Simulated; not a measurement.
Step by step: energy of one form of CoO over another

This concerns the energy of one form of CoO over another. The value is E(A) − E(B), in meV per atom.

A: CoO (rock salt, Fm-3m), 2 atoms in the cell; metallic (partly filled levels) with PBE; spin state with PBE: net moment 2.9 μB a cell.
```xyz
2
Lattice="0.0000 2.1241 2.1241 2.1241 0.0000 2.1241 2.1241 2.1241 0.0000" Properties=species:S:1:pos:R:3 pbc="T T T"
Co     0.0000     0.0000     0.0000
O      2.1241     2.1241     2.1241
```

B: CoO (R-3m), 4 atoms in the cell; metallic (partly filled levels) with PBE; spin state with PBE: moments up on 1 and down on 1 atoms, net moment 0.0 μB a cell.
```yaml
crystal:
  lattice:
    - [-1.41346, 2.44819, 0.00000]
    - [-2.82693, 0.00000, 0.00000]
    - [-1.41346, 0.81606, 5.33779]
  atoms:
    - { symbol: Co, position: [0.00000, 0.00000, 0.00000] }
    - { symbol: O, position: [0.25000, 0.25000, 0.25000] }
    - { symbol: Co, position: [0.50000, 0.50000, 0.50000] }
    - { symbol: O, position: [0.75000, 0.75000, 0.75000] }
```
Directions of the spins, in the order of the atoms (0 for none): + 0 - 0.

The program with PAW potentials; structures come from PBE relaxations, nuclei static, no net charge. The program runs with its default PAW set. A dispersion term (D3(BJ), or D4 for r2SCAN) was computed beside these levels and is taken off wherever the name lacks it. Space groups of crystals are read within 0.01 Å. The d electrons get no Hubbard U. No search over spin orders was made beyond those shown. Where moments are parallel, another order may lie lower. No phonons were computed, so the higher form may be unstable once its symmetry is let go. The spin orders are those of the cells' starts and needn't be alike or lowest, so part of the difference is magnetic.

Total energies of the cells in eV, at zero smearing width. They compare only within one column; the weights balance every element.

```json
[
 {"cell": "A: CoO (rock salt)", "atoms": "2", "weight": "+2", "PBE": "-5692.09941"},
 {"cell": "B: CoO (R-3m)", "atoms": "4", "weight": "−1", "PBE": "-11384.65416"}
]
```

PBE: 2 × (-5692.09941) − (-11384.65416) = 0.455 eV; dividing by 4 atoms gives 114 meV/atom.
